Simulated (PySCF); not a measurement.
Gas-phase reaction: In(CH3)2NH2 + C4H8 (isobutene) = InH3 + CH3CN + C4H10 (n-butane)

Energies from PySCF, thermal terms from the rigid-rotor harmonic-oscillator model, ideal gas at 1 bar. S°(298 K) at PBE0/def2-TZVP differs from the NASA 1993 table for C4H10 (n-butane) (-9 J/mol/K); whether the harmonic model or the table's entry is off was not settled. † marks an energy on the PBE0/def2-TZVP geometry and frequencies; other levels use their own. MP2 freezes the core. All species are closed-shell singlets. B3LYP is the form with VWN-RPA correlation. In: scalar-relativistic def2 core potential, no spin-orbit coupling. Methyl groups turn as free rotors in In(CH3)2NH2. In(CH3)2NH2, InH3: computed as isolated molecules; such fragments, hydroxides, amides, oligomers or adducts are transient or little studied in the gas. MP2 isn't extrapolated to the basis-set limit; its ΔH°(298 K) is 53.7 kJ in def2-SVP and 115.8 kJ in def2-TZVPP. The harmonic model lacks anharmonicity and excited electronic states, which grow with temperature; levels with a mode under 35 cm⁻¹ are left out. Internal rotation in C4H8 (isobutene), C4H10 (n-butane) is treated as a harmonic vibration of one conformer, which makes the entropy rough. Soft modes under 120 cm⁻¹ make the harmonic entropy rough for In(CH3)2NH2.

```
level               ΔE electronic, kJ  ΔH°(298 K), kJ  ΔS°(298 K), J/K  ΔG°(800 K), kJ
------------------  -----------------  --------------  ---------------  --------------
B3LYP/def2-TZVP†                  105              82              104               2
BLYP/def2-TZVP†                   100              77              104              -3
HF/def2-TZVP†                      57              34              104             -46
MP2/def2-TZVPP†                   139             116              104              36
PBE/def2-SVP                      100              78               96               4
PBE0/def2-SVP†                    101              78              104              -1
ωB97X-V/def2-TZVP†                114              91              104              12
```
ΔH° is lowest at HF/def2-TZVP† and highest at MP2/def2-TZVPP†. No reference value is set beside these.
